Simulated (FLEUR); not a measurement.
# Magnetic state of 1 ML Fe on Os(0001), fcc site, 1 substrate layers from several starts, part 2 of 2

Does 1 ML Fe on Os(0001), fcc site, 1 substrate layers prefer parallel or opposed moments?

FLEUR MaX-R8.1; PBEsol; all-electron FLAPW film, Dirac cores, scalar-relativistic bands. The settings are cheaper than careful work needs.

So far. Step 2 (Run 1 (ferro +)): After 37 cycles the largest moment stands at 2.64 μB. Step 3 (Run 2 (antiferro q=(0,1/2,0) +-)): It lies 35.7 meV a seeded atom under the first start, and its largest moment is 2.63 μB against 2.64 μB.

### Step 4. Order 3, typed as no spin polarisation

Without spin polarisation no moment can form, so the difference from the other runs is what forming moments gains.

The k list default-1 (kpts.xml, not shown) is a Γ-centred 12×12×1 mesh.

Input file inp.xml:

```
<?xml version="1.0" encoding="UTF-8" standalone="no"?>
<fleurInput fleurInputVersion="0.39">
   <comment>
      FeOs
   </comment>
   <calculationSetup>
      <cutoffs Kmax="3.6" Gmax="10.8" GmaxXC="10.8" numbands="0"/>
      <scfLoop itmax="120" minDistance="0.00002" maxIterBroyd="15" imix="Anderson" alpha="0.03" precondParam="0.0" spinf="2.0" sdNocoIR="T"/>
      <coreElectrons ctail="T" frcor="F" kcrel="0" coretail_lmax="0"/>
      <xcFunctional name="PBEs" relativisticCorrections="F"/>
      <magnetism jspins="1"/>
      <soc l_soc="F" theta="0.0" phi="0.0" spav="F"/>
      <expertModes spex="0" secvar="F"/>
      <geometryOptimization l_f="F" forcealpha="1.0" forcemix="BFGS" epsdisp="0.00001" epsforce="0.00001"/>
      <ldaU l_linMix="F" mixParam="0.05" spinf="1.0"/>
   </calculationSetup>
   <cell>
      <bzIntegration valenceElectrons="30.0" mode="hist" fermiSmearingEnergy="0.00918733">
         <kPointListSelection listName="default-1"/>
         <xi:include xmlns:xi="http://www.w3.org/2001/XInclude" href="kpts.xml"> </xi:include>
      </bzIntegration>
      <xi:include xmlns:xi="http://www.w3.org/2001/XInclude" href="sym.xml"> </xi:include>
      <filmLattice scale="1.0" dVac="9.49" dTilda="11.99">
         <bravaisMatrixFilm>
            <row-1>    5.1667001356448914     0.0000000143052268</row-1>
            <row-2>   -2.5833500802096001     4.4744935640505812</row-2>
         </bravaisMatrixFilm>
         <vacuumEnergyParameters vacuum="1" spinUp="-.25" spinDown="-.25"/>
         <vacuumEnergyParameters vacuum="2" spinUp="-.25" spinDown="-.25"/>
      </filmLattice>
   </cell>
   <atomSpecies>
      <species name="Osmium (Os)" element="Os" atomicNumber="76">
         <mtSphere radius="2.36" gridPoints="781" logIncrement="0.017"/>
         <atomicCutoffs lmax="8" lnonsphr="6"/>
         <electronConfig flipSpins="F">
            <coreConfig>(1s1/2) (2s1/2) (2p1/2) (2p3/2) (3s1/2) (3p1/2) (3p3/2) (4s1/2) (3d3/2) (3d5/2) (4p1/2) (4p3/2) (5s1/2) (4d3/2) (4d5/2) (4f5/2) (4f7/2)</coreConfig>
            <valenceConfig>(5p1/2) (5p3/2) (6s1/2) (5d3/2) (5d5/2)</valenceConfig>
            <stateOccupation state="(5d3/2)" spinUp="1.200000" spinDown="1.200000"/>
            <stateOccupation state="(5d5/2)" spinUp="1.800000" spinDown="1.800000"/>
         </electronConfig>
         <energyParameters s="6" p="6" d="5" f="5"/>
         <lo type="SCLO" l="1" n="5" eDeriv="0"/>
      </species>
      <species name="Iron (Fe)" element="Fe" atomicNumber="26">
         <mtSphere radius="2.36" gridPoints="781" logIncrement="0.016"/>
         <atomicCutoffs lmax="8" lnonsphr="6"/>
         <electronConfig flipSpins="F">
            <coreConfig>(1s1/2) (2s1/2) (2p1/2) (2p3/2)</coreConfig>
            <valenceConfig>(3s1/2) (3p1/2) (3p3/2) (4s1/2) (3d3/2) (3d5/2)</valenceConfig>
            <stateOccupation state="(3d3/2)" spinUp="1.200000" spinDown="1.200000"/>
            <stateOccupation state="(3d5/2)" spinUp="1.800000" spinDown="1.800000"/>
         </electronConfig>
         <energyParameters s="4" p="4" d="3" f="4"/>
         <lo type="SCLO" l="0" n="3" eDeriv="0"/>
         <lo type="SCLO" l="1" n="3" eDeriv="0"/>
      </species>
   </atomSpecies>
   <atomGroups>
      <atomGroup species="Osmium (Os)">
         <filmPos label="                   1">.0000000000 .0000000000 -1.9841285849</filmPos>
         <force calculate="T" relaxXYZ="TTT"/>
      </atomGroup>
      <atomGroup species="Iron (Fe)">
         <filmPos label="                   2">-1.000/3.000 1.000/3.000 1.9841285849</filmPos>
         <force calculate="T" relaxXYZ="TTT"/>
      </atomGroup>
   </atomGroups>
   <output dos="F" band="F" slice="F">
      <bandDOS minEnergy="-.5*Htr" maxEnergy="0.5*Htr" sigma="0.015" storeEVData="T"/>
      <plotting iplot="0" polar="F">
         <plot TwoD="T" vec1="  1.0  0.0  0.0" vec2="  0.0  1.0  0.0" vec3="  0.0  0.0  1.0" zero="  0.0  0.0 -0.5" file="plot"/>
      </plotting>
      <moessbauerParams electricFieldGradient="F" isomerShift="F" coreHyperfine="F" valenceHyperfine="F"/>
   </output>
</fleurInput>
```

Input file crystal.txt:

```
FeOs
&input film=T cartesian=F /
2.73409996739  0.00000000757  0.00000000000
-1.36704999025  2.36780002446  0.00000000000
0.00000000000  0.00000000000  1.00000000000
1.8897261246
1.0 1.0 1.0

2
76 0.00000000000  0.00000000000  -1.98412858494
26 0.66666666667  0.33333333333  1.98412858494

&kpt div1=12 div2=12 div3=1 gamma=T /
```

Command:

```sh
OMP_NUM_THREADS=1 inpgen -f crystal.txt > inpgen.log  # inp.xml is then edited as shown
OMP_NUM_THREADS=1 mpirun -n 4 fleur_MPI > fleur.log
```

The program printed:

```text
[banner, memory and clock lines left out]
Welcome to FLEUR        (www.flapw.de)
      MaX-Release 8.1          (www.max-centre.eu)

 ========== k-point set info ==========
 Selected k-point list: default-1
 k-point list type: mesh
 0 x 0 x 0
 Number of k points: 20

 [... set-up left out ...]
 Iteration:     1   Distance:      19.20837448 me/bohr^3
 Iteration:     2   Distance:      14.52486826 me/bohr^3
 Iteration:     3   Distance:      14.39523140 me/bohr^3
 Iteration:     4   Distance:       8.77374060 me/bohr^3
 Iteration:     5   Distance:       8.77400641 me/bohr^3
[...]
<FermiEnergy value="-0.1776197391" units="Htr"/>
         [... left out ...]
         <totalEnergy value="   -18548.5571561745" units="Htr">
            <sumOfEigenvalues value="   -11387.1102091731">
               <coreElectrons value="-11352.4211722840"/>
               <valenceElectrons value="-34.6890368891"/>
            </sumOfEigenvalues>
         [... left out ...]
            <freeEnergy value="-18548.5872468006"/>
            <extrapolationTo0K value="-18548.5722014875"/>
         </totalEnergy>
         <densityConvergence units="me/bohr^3">
            <chargeDensity spin="1" distance="0.0000139847"/>
         </densityConvergence>
      </iteration>
```

Wall time 14 s (4 MPI ranks of Intel Xeon 6975P-C (Granite Rapids), shared host); peak memory 0.26 GiB.

Numbers from this step:

| Quantity | Value |
| --- | --- |
| free energy | -504732.7719 eV |
| program's band gap on this mesh (in a metal only a level spacing) | 0.04220 eV |
| final state | non-magnetic (no spin polarisation) |

It lies 289 meV a seeded atom over the first start.

### Step 5. Energies of the orders

Free energies are divided by the number of seeded atoms, so that cells of unlike size compare. Wavevectors q in the names are fractions of the primitive cell's reciprocal vectors.

Orders:

| start | final state | typed order kept | energy over the lowest (meV a seeded atom) | largest sphere moment (μB) | net moment (μB a primitive cell) | mesh matched | CPU time (s) |
| --- | --- | --- | --- | --- | --- | --- | --- |
| ferro + | ferromagnetic, with opposed induced moments | yes | 35.67 | 2.644 | 2.523 | yes | 135.2 |
| antiferro q=(0,1/2,0) +- | antiferromagnetic | yes | 0 | 2.626 | 0 | yes | 747 |
| no spin polarisation | non-magnetic | - | 324.7 | 0 | 0 | yes | 54.58 |

### Step 6. Spin–orbit coupling, moments along z

Spin–orbit coupling ties the spins to the lattice and lets orbital moments form.

A new self-consistent run of the start antiferro q=(0,1/2,0) +-, with the moments along z. The k list default-1 (kpts.xml, not shown) is a Γ-centred 12×6×1 mesh.

Input file inp.xml:

```
<?xml version="1.0" encoding="UTF-8" standalone="no"?>
<fleurInput fleurInputVersion="0.39">
   <comment>
      FeOs
   </comment>
   <calculationSetup>
      <cutoffs Kmax="3.6" Gmax="10.8" GmaxXC="10.8" numbands="140"/>
      <scfLoop itmax="120" minDistance="0.00002" maxIterBroyd="15" imix="Anderson" alpha="0.03" precondParam="0.0" spinf="2.0" sdNocoIR="T"/>
      <coreElectrons ctail="T" frcor="F" kcrel="0" coretail_lmax="0"/>
      <xcFunctional name="PBEs" relativisticCorrections="F"/>
      <magnetism jspins="2"/>
      <soc l_soc="T" theta="0.0" phi="0.0" spav="F"/>
      <expertModes spex="0" secvar="F"/>
      <geometryOptimization l_f="F" forcealpha="1.0" forcemix="BFGS" epsdisp="0.00001" epsforce="0.00001"/>
      <ldaU l_linMix="F" mixParam="0.05" spinf="1.0"/>
   </calculationSetup>
   <cell>
      <bzIntegration valenceElectrons="60.0" mode="hist" fermiSmearingEnergy="0.00918733">
         <kPointListSelection listName="default-1"/>
         <xi:include xmlns:xi="http://www.w3.org/2001/XInclude" href="kpts.xml"> </xi:include>
      </bzIntegration>
      <xi:include xmlns:xi="http://www.w3.org/2001/XInclude" href="sym.xml"> </xi:include>
      <filmLattice scale="1.0" dVac="9.49" dTilda="11.99">
         <bravaisMatrixFilm>
            <row-1>    5.1667001972688604     0.0000000000000000</row-1>
            <row-2>   -5.1667001972688604     8.9489870356557599</row-2>
         </bravaisMatrixFilm>
         <vacuumEnergyParameters vacuum="1" spinUp="-.25" spinDown="-.25"/>
         <vacuumEnergyParameters vacuum="2" spinUp="-.25" spinDown="-.25"/>
      </filmLattice>
   </cell>
   <atomSpecies>
      <species name="Osmium (Os)" element="Os" atomicNumber="76">
         <mtSphere radius="2.36" gridPoints="781" logIncrement="0.017"/>
         <atomicCutoffs lmax="8" lnonsphr="6"/>
         <electronConfig flipSpins="F">
            <coreConfig>(1s1/2) (2s1/2) (2p1/2) (2p3/2) (3s1/2) (3p1/2) (3p3/2) (4s1/2) (3d3/2) (3d5/2) (4p1/2) (4p3/2) (5s1/2) (4d3/2) (4d5/2) (4f5/2) (4f7/2)</coreConfig>
            <valenceConfig>(5p1/2) (5p3/2) (6s1/2) (5d3/2) (5d5/2)</valenceConfig>
            <stateOccupation state="(5d3/2)" spinUp="1.200000" spinDown="1.200000"/>
            <stateOccupation state="(5d5/2)" spinUp="1.800000" spinDown="1.800000"/>
         </electronConfig>
         <energyParameters s="6" p="6" d="5" f="5"/>
         <lo type="SCLO" l="1" n="5" eDeriv="0"/>
      </species>
      <species name="Iron (Fe) 2.800" element="Fe" atomicNumber="26">
         <mtSphere radius="2.36" gridPoints="781" logIncrement="0.016"/>
         <atomicCutoffs lmax="8" lnonsphr="6"/>
         <electronConfig flipSpins="F">
            <coreConfig>(1s1/2) (2s1/2) (2p1/2) (2p3/2)</coreConfig>
            <valenceConfig>(3s1/2) (3p1/2) (3p3/2) (4s1/2) (3d3/2) (3d5/2)</valenceConfig>
            <stateOccupation state="(3d3/2)" spinUp="1.4" spinDown="1.0"/>
            <stateOccupation state="(3d5/2)" spinUp="3.0" spinDown="0.6"/>
         </electronConfig>
         <energyParameters s="4" p="4" d="3" f="4"/>
         <lo type="SCLO" l="0" n="3" eDeriv="0"/>
         <lo type="SCLO" l="1" n="3" eDeriv="0"/>
      </species>
      <species name="Iron (Fe) -2.800" element="Fe" atomicNumber="26">
         <mtSphere radius="2.36" gridPoints="781" logIncrement="0.016"/>
         <atomicCutoffs lmax="8" lnonsphr="6"/>
         <electronConfig flipSpins="F">
            <coreConfig>(1s1/2) (2s1/2) (2p1/2) (2p3/2)</coreConfig>
            <valenceConfig>(3s1/2) (3p1/2) (3p3/2) (4s1/2) (3d3/2) (3d5/2)</valenceConfig>
            <stateOccupation state="(3d3/2)" spinUp="1.0" spinDown="1.4"/>
            <stateOccupation state="(3d5/2)" spinUp="0.6" spinDown="3.0"/>
         </electronConfig>
         <energyParameters s="4" p="4" d="3" f="4"/>
         <lo type="SCLO" l="0" n="3" eDeriv="0"/>
         <lo type="SCLO" l="1" n="3" eDeriv="0"/>
      </species>
   </atomSpecies>
   <atomGroups>
      <atomGroup species="Osmium (Os)">
         <filmPos label="                   1">.0000000000 .0000000000 -1.9841285849</filmPos>
         <force calculate="T" relaxXYZ="TTT"/>
      </atomGroup>
      <atomGroup species="Osmium (Os)">
         <filmPos label="                   2">.0000000000 1.000/2.000 -1.9841285849</filmPos>
         <force calculate="T" relaxXYZ="TTT"/>
      </atomGroup>
      <atomGroup species="Iron (Fe) 2.800">
         <filmPos label="                   3">-1.000/3.000 1.000/6.000 1.9841285849</filmPos>
         <force calculate="T" relaxXYZ="TTT"/>
      </atomGroup>
      <atomGroup species="Iron (Fe) -2.800">
         <filmPos label="                   4">-1.000/3.000 -1.000/3.000 1.9841285849</filmPos>
         <force calculate="T" relaxXYZ="TTT"/>
      </atomGroup>
   </atomGroups>
   <output dos="F" band="F" slice="F">
      <bandDOS minEnergy="-.5*Htr" maxEnergy="0.5*Htr" sigma="0.015" storeEVData="T"/>
      <plotting iplot="0" polar="F">
         <plot TwoD="T" vec1="  1.0  0.0  0.0" vec2="  0.0  1.0  0.0" vec3="  0.0  0.0  1.0" zero="  0.0  0.0 -0.5" file="plot"/>
      </plotting>
      <moessbauerParams electricFieldGradient="F" isomerShift="F" coreHyperfine="F" valenceHyperfine="F"/>
   </output>
</fleurInput>
```

Input file crystal.txt:

```
FeOs
&input film=T cartesian=F /
2.73410000000  0.00000000000  0.00000000000
-2.73410000000  4.73560000000  0.00000000000
0.00000000000  0.00000000000  1.00000000000
1.8897261246
1.0 1.0 1.0

4
76 0.00000000000  0.00000000000  -1.98412858494
76 0.00000000000  0.50000000000  -1.98412858494
26 0.66666650000  0.16666650000  1.98412858494 : 2.800
26 0.66666650000  0.66666650000  1.98412858494 : -2.800

&soc 0.0000000 0.0000000 /
&kpt div1=12 div2=6 div3=1 gamma=T /
```

The program printed:

```text
[banner, memory and clock lines left out]
Welcome to FLEUR        (www.flapw.de)
      MaX-Release 8.1          (www.max-centre.eu)

 ========== k-point set info ==========
 Selected k-point list: default-1
 k-point list type: mesh
 12 x 6 x 1
 Number of k points: 72

 [... set-up left out ...]
 Iteration:     1   Distance:      14.42023326 me/bohr^3
 Iteration:     2   Distance:      14.04784745 me/bohr^3
 Iteration:     3   Distance:      13.12787862 me/bohr^3
 Iteration:     4   Distance:       7.71371356 me/bohr^3
 Iteration:     5   Distance:       7.45554404 me/bohr^3
 Iteration:     6   Distance:       4.37735127 me/bohr^3
 Iteration:     7   Distance:       3.86615838 me/bohr^3
 Iteration:     8   Distance:       1.47018025 me/bohr^3
 Iteration:     9   Distance:       1.88738921 me/bohr^3
 Iteration:    10   Distance:       0.97421241 me/bohr^3
[... 20 iterations left out ...]
 Iteration:    31   Distance:       0.00078379 me/bohr^3
 Iteration:    32   Distance:       0.00080670 me/bohr^3
 Iteration:    33   Distance:       0.00025412 me/bohr^3
 Iteration:    34   Distance:       0.00021749 me/bohr^3
 Iteration:    35   Distance:       0.00018595 me/bohr^3
 Iteration:    36   Distance:       0.00015727 me/bohr^3
 Iteration:    37   Distance:       0.00006363 me/bohr^3
 Iteration:    38   Distance:       0.00002294 me/bohr^3
 Iteration:    39   Distance:       0.00002051 me/bohr^3
 Iteration:    40   Distance:       0.00000881 me/bohr^3

 ********************************************************************
 Run finished successfully
 Stop message:
   all done
 ********************************************************************

--- out.xml (last complete iteration) ---
<iteration numberForCurrentRun="   40" overallNumber="   40">
         [... left out ...]
         <bandgap value="0.0000000388" units="eV"/>
         <sumValenceSingleParticleEnergies value="-69.8565038165" units="Htr"/>
         <FermiEnergy value="-0.1742430456" units="Htr"/>
         [... left out ...]
         <magneticMomentsInMTSpheres units="muBohr">
            <globalMagMoment atomType="1" vec="0.00000   0.00000  -0.00406"/>
            <globalMagMoment atomType="2" vec="0.00000   0.00000   0.00406"/>
            <globalMagMoment atomType="3" vec="0.00000   0.00000   2.62319"/>
            <globalMagMoment atomType="4" vec="0.00000   0.00000  -2.62319"/>
         </magneticMomentsInMTSpheres>
         <orbitalMomentsInMTSpheres units="muBohr">
            <globalMagMoment atomType="1" vec="0.00000   0.01016  -0.00158"/>
            <globalMagMoment atomType="2" vec="0.00000  -0.01016   0.00158"/>
            <globalMagMoment atomType="3" vec="0.00000   0.00079   0.08451"/>
            <globalMagMoment atomType="4" vec="0.00000  -0.00079  -0.08451"/>
         </orbitalMomentsInMTSpheres>
         [... left out ...]
         <totalEnergy value="   -37097.2305195877" units="Htr">
            <sumOfEigenvalues value="   -22774.1682437290">
               <coreElectrons value="-22704.3117399125"/>
               <valenceElectrons value="-69.8565038165"/>
            </sumOfEigenvalues>
         [... left out ...]
            <freeEnergy value="-37097.2770643681"/>
            <extrapolationTo0K value="-37097.2537919779"/>
         </totalEnergy>
         <densityConvergence units="me/bohr^3">
            <chargeDensity spin="1" distance="0.0000057593"/>
            <chargeDensity spin="2" distance="0.0000055178"/>
            <overallChargeDensity distance="0.0000070500"/>
            <spinDensity distance="0.0000088051"/>
         </densityConvergence>
      </iteration>
```

It took 8.6 min on 4 MPI ranks; peak memory 1.4 GiB.

Spin moment in the muffin-tin sphere by atom:

| atom | spin moment in the muffin-tin sphere (μB) |
| --- | --- |
| Os1 | 0.00 |
| Os2 | 0.00 |
| Fe3 | 2.62 |
| Fe4 | -2.62 |

Read from the output:

| Property | Result |
| --- | --- |
| free energy | -1009468.3349 eV |
| program's band gap on this mesh (in a metal only a level spacing) | 3.88e-8 eV |
| magnetization | 0 μB |
| final state | antiferromagnetic |
| orbital moment along the spin | 0.08451 μB |

Orbital moment in the sphere, along the spin axis by atom:

| atom | orbital moment in the sphere, along the spin axis (μB) |
| --- | --- |
| Os1 | -0.0016 |
| Os2 | 0.0016 |
| Fe3 | 0.0845 |
| Fe4 | -0.0845 |

### Step 7. What came out

```
lowest state found                                                          : antiferromagnetic (typed antiferro q=(0,1/2,0) +-)
largest site spin moment                                                    : 2.63 μB
next finished state                                                         : ferromagnetic, with opposed induced moments, 35.7 meV a seeded atom higher
energy gained by spin polarisation                                          : 325 meV a seeded atom
orbital moment on the atom of largest spin, along its spin (spin–orbit run) : 0.0845 μB
```

The lowest state found is antiferromagnetic, reached from the start antiferro q=(0,1/2,0) +-, with moments up to 2.63 μB. The next finished state costs 36 meV a seeded atom. Forming the largest moments gains far more than ordering them, so they should outlast the ordering temperature. The orbital moment is parallel to the spin. This is the lowest of 3 finished starts, no proof of the ground state. With one substrate layer the cell is a free-standing, unrelaxed film and no surface; fcc and hcp sites are then the same.

[Logs and program files are shortened in this print: banners, set-up blocks, solver, clock and traceback lines can be left out without a mark of their own.]

[Logs are printed without paths, hosts, clocks, repeated set-up lines and the standing remarks that a program may print on its own settings, such as how far it seeks lower states.]

[Hosts, paths, dates, database ids (printed as entryN), source tags and the programs' standing remarks are cut or masked in the printed files.]

[Where a cell is said to come from a database of computed structures, the database is the Materials Project.]
